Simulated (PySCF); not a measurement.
Gas-phase reaction: 3 ethylsilane + c-Si3H6 + 3 C4H10 (n-butane) ⇌ 6 (CH3)3SiH

Energies from PySCF, thermal terms from the rigid-rotor harmonic-oscillator model, ideal gas at 1 bar. † marks an energy on the PBE0/def2-TZVP geometry and frequencies. CCSD(T) freezes the core. All species are closed-shell singlets. B3LYP is the form with VWN-RPA correlation. c-Si3H6: computed as isolated molecules; such fragments, hydroxides, amides, oligomers or adducts are transient or little studied in the gas. CCSD(T) isn't extrapolated to the basis-set limit.

PBE0/def2-SVP† gives ΔH°(298 K) = -551 kJ.

Task: What do CCSD(T)/def2-SVP†, B3LYP/def2-TZVP†, BLYP/def2-TZVP† give?

Result: CCSD(T)/def2-SVP†: -495 kJ; B3LYP/def2-TZVP†: -642 kJ; BLYP/def2-TZVP†: -626 kJ. For scale, ΔH°(298 K) is -551 kJ at this level, -698 kJ at ωB97M-V/def2-TZVP†, and runs from -700 to 4 kJ over the 18 levels computed.
